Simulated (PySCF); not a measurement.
(1-fluorocyclopropyl)methanol (C4H7FO), SMILES OCC1(F)CC1. Atoms are numbered in the order given.

```xyz
13

O      1.8790     0.7935    -0.4735
C      1.0248    -0.3130    -0.6667
C     -0.3139    -0.1043    -0.0109
F     -0.9348     1.0031    -0.5735
C     -1.2101    -1.2163     0.4204
C     -0.5541    -0.3074     1.4467
H      1.3841     1.5731    -0.7721
H      0.8604    -0.5244    -1.7430
H      1.5189    -1.1909    -0.2249
H     -2.2783    -1.0736     0.2396
H     -0.8562    -2.2459     0.3147
H      0.2665    -0.6944     2.0566
H     -1.1948     0.4262     1.9417
```

Coordinates come from a TPSSh-D3(BJ)/def2-SVP optimisation. One conformer was computed; it need not be the lowest.

Computed with SMD-PBE0/def2-SVP in PySCF.

Solvation free energies are E(SMD) − E(gas) at the gas-phase geometry, for 1 M in both phases. In vacuum the dipole moment is 1.43 D.

Computed solvation free energies in water, dichloromethane, toluene:
```json
[
 {"solvent": "water", "ΔG(solv) (kcal/mol)": "-4.9", "its non-electrostatic (CDS) part": "3.1", "dipole (D)": "1.88"},
 {"solvent": "dichloromethane", "ΔG(solv) (kcal/mol)": "-6.3", "its non-electrostatic (CDS) part": "-1.7", "dipole (D)": "1.73"},
 {"solvent": "toluene", "ΔG(solv) (kcal/mol)": "-4.6", "its non-electrostatic (CDS) part": "-2.3", "dipole (D)": "1.60"}
]
```
